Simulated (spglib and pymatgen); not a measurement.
Film: V2O5, Pmmn, origin choice 1 (No. 59), a = 3.5518 Å, b = 11.6044 Å, c = 4.2634 Å, α = β = γ = 90.00°.

Substrate: Cu, Fm-3m (No. 225), a = b = c = 3.5774 Å, α = β = γ = 90.00°; face (001).

Q: Find a small coincidence cell for low-index faces of V2O5 on Cu (001), and its misfit.

A: Several could match; the one computed here: lattice matching after Zur and McGill, cells up to 250 Å², about 3 % in length and 1 % in angle, strain as put on the film; geometry alone, chemistry at the interface ignored.

```json
[
 {"film face": "(100)", "film meshes": "4", "substrate meshes": "30", "area (Å²)": "192.0", "side 1 (Å)": "11.31", "side 2 (Å)": "16.97", "angle (°)": "90.0", "strain 1 (%)": "-2.5", "strain 2 (%)": "-0.5"},
 {"film face": "(010)", "film meshes": "5", "substrate meshes": "12", "area (Å²)": "76.8", "side 1 (Å)": "3.58", "side 2 (Å)": "21.46", "angle (°)": "90.0", "strain 1 (%)": "+0.7", "strain 2 (%)": "+0.7"},
 {"film face": "(001)", "film meshes": "3", "substrate meshes": "20", "area (Å²)": "128.0", "side 1 (Å)": "3.58", "side 2 (Å)": "35.77", "angle (°)": "90.0", "strain 1 (%)": "+0.7", "strain 2 (%)": "+2.8"},
 {"film face": "(110)", "film meshes": "none", "substrate meshes": "–", "area (Å²)": "–", "side 1 (Å)": "–", "side 2 (Å)": "–", "angle (°)": "–", "strain 1 (%)": "–", "strain 2 (%)": "–"}
]
```

Cu: Coordinates from mp-30 of the Materials Project (computed, not measured).

The structure is the DFT-relaxed one (GGA, GGA+U or r2SCAN) of Materials Project entry mp-25279. By spglib and pymatgen, symprec 0.01 Å.
